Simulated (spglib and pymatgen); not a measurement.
Simulated powder pattern, Cu Kα1, λ = 1.54056 Å (kinematic, ideal powder, no thermal factors, no anomalous dispersion; the 14 strongest lines at most, above 1 %, up to 2θ = 90°):

| 2θ (°) | I/Imax (%) |
|---|---|
| 17.06 | 65 |
| 17.08 | 65 |
| 17.11 | 67 |
| 29.77 | 57 |
| 29.83 | 56 |
| 29.86 | 56 |
| 30.18 | 100 |
| 30.20 | 55 |
| 30.24 | 49 |
| 42.93 | 58 |
| 42.97 | 70 |
| 50.69 | 28 |
| 53.10 | 43 |
| 53.18 | 37 |

Task: Pick the candidate that matches the pattern.
A. GdZrF7, P2₁ (No. 4), a = 6.1073 Å, b = 5.7509 Å, c = 8.2851 Å, α = γ = 90.00°, β = 102.25°
B. NaGdF4, P1 (No. 1), a = 5.9964 Å, b = 6.9748 Å, c = 6.9838 Å, α = 62.09°, β = 64.62°, γ = 64.61°
C. NaVF3, Pnma (No. 62), a = 5.6769 Å, b = 7.7997 Å, c = 5.4209 Å, α = β = γ = 90.00°
D. NaCoF3, Pnma (No. 62), a = 5.5746 Å, b = 7.7045 Å, c = 5.3691 Å, α = β = γ = 90.00°

Result: B, NaGdF4, P1 (No. 1), a = 5.9964 Å, b = 6.9748 Å, c = 6.9838 Å, α = 62.09°, β = 64.62°, γ = 64.61°

Other candidates: NaCoF3, DFT-relaxed, Materials Project mp-21404; GdZrF7, DFT-relaxed, Materials Project mp-1212520; NaVF3, DFT-relaxed, Materials Project mp-1120756.

Structure: Materials Project mp-1221034, relaxed with DFT. Analysis: spglib and pymatgen, 0.01 Å.
